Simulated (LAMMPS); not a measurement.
Simulation of a free Marks decahedron of Cu, 695 atoms, heated at 2e+12 K/s.

Model: classical MD, pair style adp, file AlCu.adp (LAMMPS).

```csv
T (K),"share of atoms, solid-like share","share of atoms, share moved over 2 Å"
407.4,0.982,0.000
448.1,0.981,0.000
488.9,0.982,0.000
529.6,0.981,0.000
570.4,0.982,0.000
611.1,0.980,0.000
651.8,0.979,0.000
692.6,0.977,0.000
733.3,0.969,0.000
774.1,0.973,0.000
814.8,0.967,0.000
855.5,0.951,0.000
896.3,0.944,0.000
937.0,0.940,0.000
977.8,0.926,0.000
1018,0.873,0.033
1059,0.809,0.082
1100,0.731,0.144
1141,0.592,0.207
1182,0.016,0.842
1222,0.013,0.858
1263,0.017,0.876
```

Main features:
- melting temperature on heating: about 1160 K (steps of 41 K)
- first temperature step at which 5 % of the atoms have moved over 2 Å: 1059 K
